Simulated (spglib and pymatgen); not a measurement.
## CdGe(BiO3)2 structure problem

An unreduced description of a crystal follows.

```xyz
40
Lattice="2.0211 -4.8275 2.2810 -11.8515 2.0002 0.4456 8.6806 -1.9572 -11.8336" Properties=species:S:1:pos:R:3 pbc="T T T"
Bi    -3.8702    -0.3322    -6.6407
Bi     1.5860    -2.3582    -9.6206
Bi     3.0979    -3.3576    -5.9310
Bi    -2.6126    -1.7181    -3.5438
Bi    -8.3522     0.9850    -0.8839
Bi    -1.1007    -2.7175     0.1457
Bi     4.3554    -4.7436    -2.8341
Bi     8.8374    -6.0607    -8.5910
Cd     0.8789    -3.1998    -3.1300
Cd     5.2191    -4.1784    -9.0468
Cd    -0.3936    -1.8759    -6.3449
Cd    -4.7339    -0.8973    -0.4281
Ge    -1.6715    -0.5744    -9.6024
Ge     6.4970    -5.4800    -5.7892
Ge     2.1567    -4.5014     0.1276
Ge    -6.0117     0.4042    -3.6856
O      0.7971    -3.6828    -7.1517
O     -2.2022    -0.3318    -5.2390
O     -6.5562     0.2332     0.1994
O     -0.3118    -1.3929    -2.3231
O      5.1805    -5.1232    -6.9397
O      0.8192    -3.7744     1.0657
O      8.6176    -2.7838   -10.8919
O     -1.8982    -1.3750    -8.0239
O     -1.2598    -3.0292    -4.6383
O      7.0415    -5.3090    -9.6742
O      1.7451    -2.0465    -4.8365
O      5.5717    -1.9277    -8.6679
O     -0.3339    -1.3014   -10.5405
O      2.3834    -3.7008    -1.4510
O     -5.0864    -3.1480    -0.8069
O     -3.1583    -3.9437    -2.9128
O      4.7824    -3.0117    -4.4050
O     -4.2972    -2.0640    -5.0698
O     -4.6952     0.0475    -2.5351
O      2.6875    -4.7439    -4.2358
O     -2.7178    -1.2216     0.4790
O     -8.1323    -2.2920     1.4171
O      3.6435    -1.1320    -6.5621
O      3.2031    -3.8541    -9.9539
```

**Question.** Determine the space group and list the independent atoms.

**Answer.** Orthorhombic, point group mmm, Pearson symbol oP40; the primitive cell holds 40 atoms. Sites, in one of the equivalent choices of origin:

Space group Pbcn (No. 60); a = 10.5861 Å, b = 10.3514 Å, c = 5.7090 Å, α = β = γ = 90.00°

| atom | site | symmetry | x | y | z |
|---|---|---|---|---|---|
| Cd | 4c | .2. | 0.0000 | 0.1139 | 0.7500 |
| Ge | 4c | .2. | 0.0000 | 0.3464 | 0.2500 |
| Bi | 8d | 1 | 0.2588 | 0.1074 | 0.2851 |
| O | 8d | 1 | 0.1218 | 0.4442 | 0.1250 |
| O | 8d | 1 | 0.0785 | 0.2504 | 0.4650 |
| O | 8d | 1 | 0.6466 | 0.4704 | 0.0135 |

The structure is the DFT-relaxed one (GGA, GGA+U or r2SCAN) of Materials Project entry mp-555027. By spglib and pymatgen, symprec 0.01 Å.
